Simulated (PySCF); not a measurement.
Gas-phase reaction: 4 CH3 = 3 H2 + C4H6 (butadiene)

Method: PySCF energies plus ideal-gas RRHO corrections (1 bar). 'Table' is the NASA 1993 thermochemical table (part measured, part estimated). † marks an energy on the PBE0/def2-TZVP geometry and frequencies; other levels use their own. 6-31G* has spherical d functions here. Open shells (unrestricted): CH3 (multiplicity 2); the rest are closed-shell singlets. B3LYP is the form with VWN-RPA correlation. The harmonic model lacks anharmonicity and excited electronic states, which grow with temperature; levels with a mode under 35 cm⁻¹ are left out. Internal rotation in C4H6 (butadiene) is treated as a harmonic vibration of one conformer, which makes the entropy rough.

ΔH° and ΔS° at 298 K: table -478 kJ, -105 J/K; B3LYP/6-31G* -445 kJ, -114 J/K; B3LYP/def2-TZVP† -436 kJ, -111 J/K; BLYP/def2-TZVP† -460 kJ, -111 J/K.

**Question.** With the heat capacities included, give log10 K at 500, 600, 1600, 2000, 2500 K for each.

**Answer.** 
| T (K) | table | B3LYP/6-31G* | B3LYP/def2-TZVP† | BLYP/def2-TZVP† |
|---|---|---|---|---|
| 500 | 44.5 | 40.5 | 39.8 | 42.3 |
| 600 | 36.3 | 32.8 | 32.3 | 34.4 |
| 1600 | 11.3 | 9.3 | 9.2 | 10.0 |
| 2000 | 8.4 | 6.6 | 6.6 | 7.2 |
| 2500 | 6.2 | 4.4 | 4.5 | 5.0 |
Ten kJ in ΔG° is worth 1.04 decades in K at 500 K and 0.21 at 2500 K. Holding ΔH° and ΔS° at their 298 K values would give 4.5 (table), 3.3 (B3LYP/6-31G*), 3.3 (B3LYP/def2-TZVP†) at 2500 K.
